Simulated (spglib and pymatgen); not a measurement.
Space group Pbcm (No. 57); a = 5.8096 Å, b = 8.3127 Å, c = 12.8257 Å, α = 90.00°, β = 90.00°, γ = 90.00°

| atom | site | symmetry | x | y | z |
|---|---|---|---|---|---|
| Pr | 8e | 1 | 0.1471 | 0.6056 | 0.0985 |
| Pr | 4d | ..m | 0.3540 | 0.2546 | 0.2500 |
| Ga | 4d | ..m | 0.1576 | 0.8997 | 0.2500 |
| Ga | 4c | 2.. | 0.3644 | 0.2500 | 0.0000 |
| Ni | 8e | 1 | 0.6183 | 0.4692 | 0.0882 |

Problem. Generate every atomic position in the conventional cell.

Solution. 28 atoms, in fractional coordinates:

```csv
atom,x,y,z
Pr,0.1471,0.6056,0.0985
Pr,0.1471,0.6056,0.4015
Pr,0.1471,0.8944,0.5985
Pr,0.1471,0.8944,0.9015
Pr,0.8529,0.1056,0.0985
Pr,0.8529,0.1056,0.4015
Pr,0.8529,0.3944,0.5985
Pr,0.8529,0.3944,0.9015
Pr,0.3540,0.2454,0.7500
Pr,0.3540,0.2546,0.2500
Pr,0.6460,0.7454,0.7500
Pr,0.6460,0.7546,0.2500
Ga,0.1576,0.6003,0.7500
Ga,0.1576,0.8997,0.2500
Ga,0.8424,0.1003,0.7500
Ga,0.8424,0.3997,0.2500
Ga,0.3644,0.2500,0.0000
Ga,0.3644,0.2500,0.5000
Ga,0.6356,0.7500,0.0000
Ga,0.6356,0.7500,0.5000
Ni,0.3817,0.5308,0.5882
Ni,0.3817,0.5308,0.9118
Ni,0.3817,0.9692,0.0882
Ni,0.3817,0.9692,0.4118
Ni,0.6183,0.0308,0.5882
Ni,0.6183,0.0308,0.9118
Ni,0.6183,0.4692,0.0882
Ni,0.6183,0.4692,0.4118
```

Structure: Materials Project mp-1193804, relaxed with DFT. By spglib and pymatgen, symprec 0.01 Å.
